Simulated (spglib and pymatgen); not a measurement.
## LaSi₂Ru₃: one structure

```
LaSi2Ru3
1.0
    5.79927     0.00000     0.00000
   -2.89963     5.02232     0.00000
    0.00000     0.00000     3.49226
La Si Ru
1 2 3
Cartesian
  0.00000   0.00000   0.00000
  0.00000   3.34821   0.00000
  2.89963   1.67411   0.00000
 -1.44982   2.51116   1.74613
  2.89963   0.00000   1.74613
  1.44982   2.51116   1.74613
```

Compute the reciprocal basis b1, b2, b3 (a_i·b_j = 2π δ_ij).

rows in 1/Å:
```
1.0834  0.6255  0.0000
0.0000  1.2511  0.0000
0.0000  0.0000  1.7992
```

Zone volume 2.439 Å⁻³.

How many irreducible k-points remain of a Γ-centred 6×6×6 mesh, with time reversal?

28 of 216.

Structure: Materials Project mp-569482, relaxed with DFT. By spglib and pymatgen, symprec 0.01 Å.
